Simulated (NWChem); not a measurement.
```json
[
 {"": "A", "SMILES": "NB(F)Br", "formula": "BNH2BrF", "geometry optimised at": "PBE0/def2-SVP"},
 {"": "B", "SMILES": "[SH][Be][SeH]", "formula": "BeH2SeS", "geometry optimised at": "PBE0/def2-SVP"},
 {"": "C", "SMILES": "O=CO[SiH](O)O", "formula": "CH4O4Si", "geometry optimised at": "PBE-D3(BJ)/def2-SVP"},
 {"": "D", "SMILES": "[SiH3]C=C(F)F", "formula": "C2H4F2Si", "geometry optimised at": "PBE-D3(BJ)/def2-SVP"}
]
```

Q: Rank by dipole moment, lowest first, as NWChem gives it at LC-BLYP (range parameter 0.33 per bohr)/6-31G*. Flexible species stand in one conformer each, which need not be the lowest.

A: D (0.65 D), B (1.23 D), C (1.70 D), A (3.16 D)
